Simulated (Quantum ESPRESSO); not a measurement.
**Quick settings and what they miss: AlAg₃ (P1, 4 atoms in the cell)**

Self-consistent single point.

```
CELL_PARAMETERS angstrom
      1.67678    -2.32271     0.00000
      1.67678     2.32271     0.00000
      0.00000     0.00000     8.98233
ATOMIC_POSITIONS crystal
  Al 0.99736 0.00460 0.99883
  Ag 0.49646 0.49001 0.76519
  Ag 0.50485 0.50207 0.23986
  Ag 0.00133 0.00332 0.49611
```

Computed with PBEsol, PSlibrary PAW (PBE) pseudopotentials (plane waves; Quantum ESPRESSO).

Base settings: ecutwfc = 50 Ry; ecutrho = 300 Ry; occupations = smearing; smearing = cold; degauss = 0.0073499 Ry; input_dft = pbesol; potentials = {Al: Al.pbe-n-kjpaw_psl.1.0.0.UPF, Ag: Ag.pbe-n-kjpaw_psl.1.0.0.UPF}; K_POINTS = automatic 8 8 3 1 1 1; conv_thr = 1e-10 Ry.

Tight run (finer mesh or higher cutoff; not a proven limit): ecutwfc: 50 Ry → 70 Ry; ecutrho: 300 Ry → 420 Ry; conv_thr: 1e-10 Ry → 7.3e-11 Ry; K_POINTS: automatic 8 8 3 1 1 1 → automatic 11 11 5 1 1 1. It gave Fermi level (on the code's own zero) 11.18 eV; pressure -5.25 GPa; largest force (vector length) 0.273 eV/Å.

Quick runs, as changes from the base:
- A: the base itself
- B: ecutwfc: 50 Ry → 25 Ry; ecutrho: 300 Ry → 150 Ry; K_POINTS: automatic 8 8 3 1 1 1 → automatic 4 4 4 1 1 1

The count of work is k-points × plane waves × bands × iterations; it is no time. Core times come from one kind of shared machine and are given to one figure; runs under 30 s give none.

The starting cell comes from a database of computed structures (which also holds hypothetical and non-ambient phases and stackings), without a prior relaxation at this level. Its atoms were displaced at random from the sites of space group no. 65. In the base run, with a pressure of about -7 GPa the cell is away from its equilibrium volume at this level.

```tsv
run	energy less tight (meV/atom)	pressure less tight (GPa)	largest miss in a force vector (eV/Å)	count of work / tight	core time / tight (rough)
A	46.0	-1.56	0.028	0.19	0.2
B	4792.6	-212.49	0.087	0.024	0.06
```

Among the runs at the tight run's level, the energy misses run from 46.0 to 4792.6 meV/atom.

Left out of this page: 4 runs of the series outside the window shown, repeating another row's setting, or not comparable.
